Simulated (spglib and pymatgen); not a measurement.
# SrIn₄Pt: a form to analyse

```
SrIn4Pt
1.0
    2.29185    -8.57956     0.00000
    2.29185     8.57956     0.00000
    0.00000     0.00000     7.53505
Sr In Pt
2 8 2
Cartesian
  2.29185   6.42026   5.65129
  2.29185  -6.42026   1.88376
  2.29185   3.16551   7.16116
  2.29185  -3.16551   0.37389
  2.29185  -3.16551   3.39364
  2.29185   3.16551   4.14141
  2.29185   0.00000   3.76753
  2.29185   0.00000   0.00000
  2.29185   7.41497   1.88376
  2.29185  -7.41497   5.65129
  2.29185  -4.72837   5.65129
  2.29185   4.72837   1.88376
```

Problem. Give the reciprocal lattice vectors (with 2π) and the volume of the Brillouin zone.

Solution. rows in 1/Å:
```
 1.3708  -0.3662   0.0000
 1.3708   0.3662   0.0000
 0.0000   0.0000   0.8339
```

Zone volume 0.8371 Å⁻³.

Problem. How many irreducible k-points remain of a Γ-centred 5×5×3 mesh, with time reversal?

Solution. 18 of 75.

Coordinates from mp-21124 of the Materials Project (computed, not measured). Worked out with spglib and pymatgen to 0.01 Å.
